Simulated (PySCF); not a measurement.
Gas-phase reaction: WCl6 + 2 WO3 = 3 WO2Cl2

Computed with PySCF and rigid-rotor harmonic-oscillator thermochemistry at 1 bar. † marks an energy on the PBE0/def2-TZVP geometry and frequencies; other levels use their own. CCSD(T) freezes the core. All species are closed-shell singlets. W: scalar-relativistic def2 core potential, no spin-orbit coupling. CCSD(T) isn't extrapolated to the basis-set limit. Warning, large T1 diagnostic: WCl6, WO2Cl2, WO3 (CCSD(T)/def2-SVP†).

```csv
level,"ΔH°(298 K), kJ"
CCSD(T)/def2-SVP†,[?]
HF/def2-TZVP†,[?]
M06-2X/def2-TZVP†,-832
PBE/def2-TZVP†,-717
PBE0/def2-TZVP,-778
ωB97M-V/def2-TZVP†,[?]
```

Question: Complete the blanks.

Answer: 
- CCSD(T)/def2-SVP†, ΔH°(298 K), kJ: -792
- HF/def2-TZVP†, ΔH°(298 K), kJ: -940
- ωB97M-V/def2-TZVP†, ΔH°(298 K), kJ: -812
